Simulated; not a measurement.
Be (hcp), prismatic {11-20} plane, cut in the gap of 1.13 Å, slip along <1-100>. One fault in a tilted periodic cell of 14 layers (15.853 Å high, held); atoms relax along the normal alone, which with the held height raises the peaks somewhat. Slip vector 3.923 Å long. k-points: Γ-centred 10×11×3 mesh; occupations: Fermi-Dirac, 0.10 eV; spin polarisation not allowed. Scalar-relativistic, no spin-orbit coupling.

**Question.** Predict the shape of the fault-energy line (peak, inner minima, steepest slope) from PBE run with an electronic-structure code.

**Answer.** 
* **highest fault energy on the line**: 4650 mJ/m² at 0.50 of the slip
* **inner minima (faults that can rest on this line)**: none on the points computed
* **steepest rise (ideal shear stress of rigid slip, from neighbouring points)**: 42 GPa
* **pressure of the held cell at the peak**: 6.93 GPa
(fraction of slip, γ (mJ/m²)): (0.000, 0); (0.083, 406); (0.167, 1550); (0.250, 2928); (0.333, 3866); (0.417, 4436); (0.500, 4653); (0.583, 4439); (0.667, 3862); (0.750, 2922); (0.833, 1542); (0.917, 390)
